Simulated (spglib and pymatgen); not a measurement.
Space group P4/nmm, origin choice 1 (No. 129); a = b = 8.0668 Å, c = 4.6260 Å, α = β = γ = 90.00°

```csv
atom,site,symmetry,x,y,z
Er,2c,4mm,0.0000,0.5000,0.2209
Si,4e,..2/m,0.2500,0.2500,0.5000
Ni,4d,..2/m,0.2500,0.2500,0.0000
Ni,8i,.m.,0.2771,0.0000,0.2706
Ni,8i,.m.,0.0000,0.1475,0.2392
```

Task: List all atoms of the conventional cell.

Result: 26 atoms, in fractional coordinates:

| atom | x | y | z |
|---|---|---|---|
| Er | 0.0000 | 0.5000 | 0.2209 |
| Er | 0.5000 | 0.0000 | 0.7791 |
| Si | 0.2500 | 0.2500 | 0.5000 |
| Si | 0.2500 | 0.7500 | 0.5000 |
| Si | 0.7500 | 0.2500 | 0.5000 |
| Si | 0.7500 | 0.7500 | 0.5000 |
| Ni | 0.2500 | 0.2500 | 0.0000 |
| Ni | 0.2500 | 0.7500 | 0.0000 |
| Ni | 0.7500 | 0.2500 | 0.0000 |
| Ni | 0.7500 | 0.7500 | 0.0000 |
| Ni | 0.0000 | 0.2771 | 0.7294 |
| Ni | 0.0000 | 0.7229 | 0.7294 |
| Ni | 0.2229 | 0.5000 | 0.7294 |
| Ni | 0.2771 | 0.0000 | 0.2706 |
| Ni | 0.5000 | 0.2229 | 0.2706 |
| Ni | 0.5000 | 0.7771 | 0.2706 |
| Ni | 0.7229 | 0.0000 | 0.2706 |
| Ni | 0.7771 | 0.5000 | 0.7294 |
| Ni | 0.0000 | 0.1475 | 0.2392 |
| Ni | 0.0000 | 0.8525 | 0.2392 |
| Ni | 0.1475 | 0.0000 | 0.7608 |
| Ni | 0.3525 | 0.5000 | 0.2392 |
| Ni | 0.5000 | 0.3525 | 0.7608 |
| Ni | 0.5000 | 0.6475 | 0.7608 |
| Ni | 0.6475 | 0.5000 | 0.2392 |
| Ni | 0.8525 | 0.0000 | 0.7608 |

Coordinates from mp-21548 of the Materials Project (computed, not measured). Worked out with spglib and pymatgen to 0.01 Å.
